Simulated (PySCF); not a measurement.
Gas-phase reaction: InH + 2 H + 3 CH₂NH → In(CH₃)₃.NH₃ + N₂

Computed with PySCF and rigid-rotor harmonic-oscillator thermochemistry at 1 bar. † marks an energy on the PBE0/def2-TZVP geometry and frequencies. Open shells (unrestricted): H (multiplicity 2); the rest are closed-shell singlets. In: scalar-relativistic def2 core potential, no spin-orbit coupling. Adducts (In(CH₃)₃.NH₃) have no counterpoise correction, and HF, PBE, BLYP, B3LYP and PBE0 lack dispersion. InH, CH₂NH, In(CH₃)₃.NH₃: computed as isolated molecules; such fragments, hydroxides, amides, oligomers or adducts are transient or little studied in the gas. The harmonic model lacks anharmonicity and excited electronic states, which grow with temperature; levels with a mode under 35 cm⁻¹ are left out. Soft modes under 120 cm⁻¹ make the harmonic entropy rough for In(CH₃)₃.NH₃.

ΔH° and ΔS° at 298 K: HF/def2-TZVP† -766 kJ, -469 J/K; M06-2X/def2-TZVP† -935 kJ, -469 J/K; PBE/def2-TZVP† -862 kJ, -469 J/K; PBE0/def2-SVP† -886 kJ, -469 J/K.

Problem. With the heat capacities included, give log10 K (1 bar) at 1000, 1400, 1600, 2000, 2500 K from HF/def2-TZVP†, M06-2X/def2-TZVP†, PBE/def2-TZVP†, PBE0/def2-SVP†.

Solution. 
```
T (K)  HF/def2-TZVP†  M06-2X/def2-TZVP†  PBE/def2-TZVP†  PBE0/def2-SVP†
-----  -------------  -----------------  --------------  --------------
1000            16.1               24.9            21.1            22.4
1400             5.0               11.3             8.5             9.5
1600             1.5                7.1             4.7             5.5
2000            -3.2                1.2            -0.7            -0.1
2500            -6.9               -3.4            -4.9            -4.4
```
